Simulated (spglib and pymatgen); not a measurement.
NdSI: a form to analyse

Space group Pbca (No. 61); a = 7.072 Å, b = 14.368 Å, c = 7.306 Å, α = 90.00°, β = 90.00°, γ = 90.00°

```json
[
 {"atom": "Nd", "site": "8c", "symmetry": "1", "x": "0.2586", "y": "0.4166", "z": "0.4707"},
 {"atom": "S", "site": "8c", "symmetry": "1", "x": "0.4988", "y": "0.0233", "z": "0.2588"},
 {"atom": "I", "site": "8c", "symmetry": "1", "x": "0.1742", "y": "0.2981", "z": "0.0988"}
]
```

Q: List the spots of the zero-order Laue zone for the beam along [211].

A: one of each Friedel pair, out to 0.58 1/Å (kinematic intensities, thin crystal, no double diffraction; above 0.5 % of the strongest):

```tsv
hkl	g (1/Å)	d (Å)	I (%)
1 -1 -1	0.209	4.791	7.2
1 -3 1	0.287	3.485	28
0 2 -2	0.307	3.256	11
1 0 -2	0.308	3.246	52
2 -3 -1	0.377	2.651	27
2 -4 0	0.397	2.520	92
1 -4 2	0.415	2.408	40
2 -2 -2	0.417	2.395	100
1 1 -3	0.440	2.274	0.9
2 -5 1	0.469	2.133	34
2 -1 -3	0.503	1.986	3.6
1 -5 3	0.557	1.797	1.4
3 -5 -1	0.565	1.768	43
2 -6 2	0.574	1.743	43
3 -4 -2	0.577	1.735	5.3
1 2 -4	0.582	1.717	58
```

Coordinates from mp-1209894 of the Materials Project (computed, not measured). Worked out with spglib and pymatgen to 0.01 Å.
